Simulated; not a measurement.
# NbAs in P6₃/mmc

Space group P6₃/mmc (No. 194); a = b = 3.403 Å, c = 7.052 Å, α = β = 90.00°, γ = 120.00°

```json
[
 {"atom": "Nb", "site": "2a", "symmetry": "-3m.", "x": "0.0000", "y": "0.0000", "z": "0.0000"},
 {"atom": "As", "site": "2c", "symmetry": "-6m2", "x": "0.3333", "y": "0.6667", "z": "0.2500"}
]
```

**Question.** List all atoms of the conventional cell.

**Answer.** 4 atoms, in fractional coordinates:

```
atom       x       y       z
----  ------  ------  ------
Nb    0.0000  0.0000  0.0000
Nb    0.0000  0.0000  0.5000
As    0.3333  0.6667  0.2500
As    0.6667  0.3333  0.7500
```

The structure was relaxed: PBE, not spin-polarised, no dispersion term. This is a model phase: the elements were set into a structure type, and it need not exist. Worked out with spglib and pymatgen to 0.01 Å.
